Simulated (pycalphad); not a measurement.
Source of the numbers: pycalphad with the COST 507 light-alloy database (1999); pressure 1 atm. The data set is of 1999 and partly superseded. Phase fractions are per mole of atoms.

Give the equilibrium state of Al-0.21Mn (at.%) at 625 K.


```
T = 625.00 K, P = 101325 Pa, N = 1 mol of atoms
G = -21367 J/mol, H = 8399 J/mol, S = 47.63 J/(mol K)  (SER reference)
chemical potentials (J/mol): Al -21169, Mn -115335
phase             fraction      x(Al)      x(Mn)
FCC_A1              0.9738     0.9999   8.73e-05
AL12MN              0.0262     0.9231     0.0769
```

Database names, with the compositions (at.%) that they take in these runs: AL12MN: Al 92 Mn 8. FCC_A1 is fcc.
